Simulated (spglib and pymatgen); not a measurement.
Simulated powder pattern, Co Kα, λ = 1.79026 Å (kinematic, ideal powder, no thermal factors, no anomalous dispersion; the 14 strongest lines at most, above 1 %, up to 2θ = 90°):

| 2θ (°) | I/Imax (%) |
|---|---|
| 22.53 | 5.8 |
| 39.56 | 25 |
| 42.71 | 71 |
| 46.00 | 9.8 |
| 46.61 | 100 |
| 47.65 | 91 |
| 48.38 | 22 |
| 52.36 | 23 |
| 53.99 | 12 |
| 73.94 | 25 |
| 76.77 | 25 |
| 80.21 | 34 |
| 82.54 | 13 |
| 85.19 | 31 |

Task: Pick the candidate that matches the pattern.
A. YbAg, Pm-3m (No. 221), a = b = c = 3.6438 Å, α = β = γ = 90.00°
B. YbP, Fm-3m (No. 225), a = b = c = 5.8002 Å, α = β = γ = 90.00°
C. YbOs2, P6₃/mmc (No. 194), a = b = 5.2903 Å, c = 8.7386 Å, α = β = 90.00°, γ = 120.00°
D. YbTl, Pm-3m (No. 221), a = b = c = 3.8599 Å, α = β = γ = 90.00°

Result: C, YbOs2, P6₃/mmc (No. 194), a = b = 5.2903 Å, c = 8.7386 Å, α = β = 90.00°, γ = 120.00°

Other candidates: YbP, DFT-relaxed, Materials Project mp-2390; YbAg, DFT-relaxed, Materials Project mp-2266; YbTl, DFT-relaxed, Materials Project mp-11576.

Coordinates from mp-1095482 of the Materials Project (computed, not measured). Worked out with spglib and pymatgen to 0.01 Å.
